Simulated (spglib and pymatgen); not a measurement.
**AgCl in Cmcm**

```cif
data_Ag4Cl4
_chemical_formula_sum 'Ag4 Cl4'
_space_group_name_H-M_alt 'Cmcm'
_space_group_IT_number 63
_space_group_name_Hall '-C 2c 2'
_cell_length_a 3.74182
_cell_length_b 11.11319
_cell_length_c 3.92404
_cell_angle_alpha 90.000
_cell_angle_beta 90.000
_cell_angle_gamma 90.000
loop_
_atom_site_label
_atom_site_type_symbol
_atom_site_symmetry_multiplicity
_atom_site_Wyckoff_symbol
_atom_site_fract_x
_atom_site_fract_y
_atom_site_fract_z
_atom_site_occupancy
Ag1 Ag 4 c 0.00000 0.39656 0.25000 1
Cl1 Cl 4 c 0.00000 0.13455 0.25000 1
```

Problem. Do the factor-group analysis of the Γ-point phonons.

Solution. Point group mmm, 4 atoms in the primitive cell, 12 modes. Γ = 2Ag + 2B1g + 2B3g + 2B1u + 2B2u + 2B3u. Acoustic: B1u + B2u + B3u. IR active: B1u + B2u + B3u. Raman active: 2Ag + 2B1g + 2B3g. Silent: none. (Labels as in phonopy's character tables, standard setting.)

Problem. Can this crystal be polar, piezoelectric or chiral, and how many independent tensor components has it?

Solution. 
| Item | Value |
|---|---|
| Point group | mmm |
| Centre of inversion | yes |
| Chiral (Sohncke) group | no |
| Spontaneous polarisation | forbidden |
| Dielectric tensor | 3 independent; non-zero ε11, ε22, ε33 |
| Piezoelectric tensor | all zero |
| Elastic tensor | 9 independent; non-zero C11, C12, C13, C22, C23, C33, C44, C55, C66 |

(Cartesian frame: a along x, b in the xy plane; Voigt indices.)

Structure: Materials Project mp-570858, relaxed with DFT. By spglib and pymatgen, symprec 0.01 Å.
